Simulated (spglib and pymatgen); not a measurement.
# TbI₃ in P6₃/mmc

Space group P6₃/mmc (No. 194); a = b = 11.230 Å, c = 4.009 Å, α = β = 90.00°, γ = 120.00°

| atom | site | symmetry | x | y | z |
|---|---|---|---|---|---|
| Tb | 2d | -6m2 | 0.6667 | 0.3333 | 0.2500 |
| I | 6h | mm2 | 0.2145 | 0.4289 | 0.2500 |

How many optical modes are there at Γ, of which symmetry, and which show in IR and Raman spectra?

Point group 6/mmm, 8 atoms in the primitive cell, 24 modes. Γ = A1g + A2g + 2B1g + E1g + 3E2g + 2A2u + B1u + B2u + 3E1u + E2u. Acoustic: A2u + E1u. IR active: A2u + 2E1u. Raman active: A1g + E1g + 3E2g. Silent: A2g + 2B1g + B1u + B2u + E2u. (Labels as in phonopy's character tables, standard setting.)

Structure: Materials Project mp-863264, relaxed with DFT. By spglib and pymatgen, symprec 0.01 Å.
